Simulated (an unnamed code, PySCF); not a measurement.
Process, species as SMILES: C=C(Cl)Cl + 2 C (CH4) -> C=C (C2H4) [ethene] + 2 CCl (CH3Cl)
Geometries: B3LYP-D3(BJ)/def2-TZVP minima from the unnamed code. Unstable Hartree-Fock reference: C=C(Cl)Cl.

Property: bond separation energy (enthalpy at 298 K, with B3LYP-D3(BJ) rigid-rotor harmonic-oscillator terms from PySCF), in kcal/mol. Correlated levels leave the core frozen unless marked. No spin-orbit coupling. No relativistic terms. Basis-set limits of correlation are two-point, X^-3; Hartree-Fock from the larger set.

```
level                                        program  bond separation energy (kcal/mol)
------------------------------------  --------------  ---------------------------------
revPBE/def2-TZVPD                            unnamed                         (withheld)
CAM-B3LYP-D4/def2-TZVPD              unnamed + dftd4                                7.4
CCSD/cc-pV(D+d)Z                             unnamed                         (withheld)
CCSD(T)/CBS(cc-pV(T+d)Z,cc-pV(Q+d)Z)         unnamed                                7.4
```

### Question
Complete the blanks.

### Answer

- revPBE/def2-TZVPD, bond separation energy (kcal/mol): 8.7
- CCSD/cc-pV(D+d)Z, bond separation energy (kcal/mol): 7.3
